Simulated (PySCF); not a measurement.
A series of substituents X on one scaffold: ethyl-X. Gas-phase values, no solvent. One relaxed conformer stands for each flexible species; it need not be the lowest. Strings in code marks are SMILES.

The four lowest singlet excitations (Tamm–Dancoff). All values below come from PBE-D3(BJ)/def2-TZVP // B3LYP-D3(BJ)/def2-TZVP (PySCF). Excitations are Tamm–Dancoff values on a coarser integration grid. The basis has no diffuse functions, so Rydberg states are missing or too high.

```csv
state,energy (eV),wavelength (nm),oscillator strength
S1,8.27,150,0.004
S2,9.07,137,0.050
S3,9.23,134,0.003
S4,9.29,133,0.046
```

Q: Which member gives these states?
A. `CC[S@](C)=O` (C–C–S–O torsion 44°)
B. `CCC(C)=O` (C–C–C–O torsion 7°)
C. `CCOC` (C–C–O–C torsion 73°)
D. `CCC(F)F` (C–C–C–F torsion 179°)

A: D, `CCC(F)F` (C–C–C–F torsion 179°)
